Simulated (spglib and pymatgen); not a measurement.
An unreduced description of a crystal follows.

```yaml
crystal:
  lattice:
    - [-7.33318, 0.00000, 3.92144]
    - [-3.66659, -6.35072, 3.92144]
    - [3.66659, -6.35072, 3.92144]
  atoms:
    - { symbol: Pd, position: [0.45852, 0.41164, 0.82498] }
    - { symbol: Pd, position: [0.62519, 0.91164, 0.65831] }
    - { symbol: Pd, position: [0.29185, 0.91164, 0.99165] }
    - { symbol: Sm, position: [0.45852, 0.00479, 0.23183] }
    - { symbol: Sm, position: [0.05167, 0.22534, 0.41813] }
    - { symbol: Sm, position: [0.86537, 0.00479, 0.82498] }
    - { symbol: Zn, position: [0.20263, 0.42342, 0.56909] }
    - { symbol: Zn, position: [0.95852, 0.15575, 0.08087] }
    - { symbol: Zn, position: [0.71441, 0.15575, 0.32498] }
```

### Question
What is the symmetry of this crystal? Give space group, standard cell and sites.

### Answer
Hexagonal, point group -6m2, Pearson symbol hP9; the primitive cell holds 9 atoms. Sites, in one of the equivalent choices of origin:

Space group P-62m (No. 189); a = 7.333 Å, b = 7.333 Å, c = 3.921 Å, α = 90.00°, β = 90.00°, γ = 120.00°

| atom | site | symmetry | x | y | z |
|---|---|---|---|---|---|
| Sm | 3f | m2m | 0.0000 | 0.4069 | 0.0000 |
| Zn | 3g | m2m | 0.2441 | 0.2441 | 0.5000 |
| Pd | 1a | -62m | 0.0000 | 0.0000 | 0.0000 |
| Pd | 2d | -6.. | 0.3333 | 0.6667 | 0.5000 |

Structure: Materials Project mp-1080449, relaxed with DFT. By spglib and pymatgen, symprec 0.01 Å.
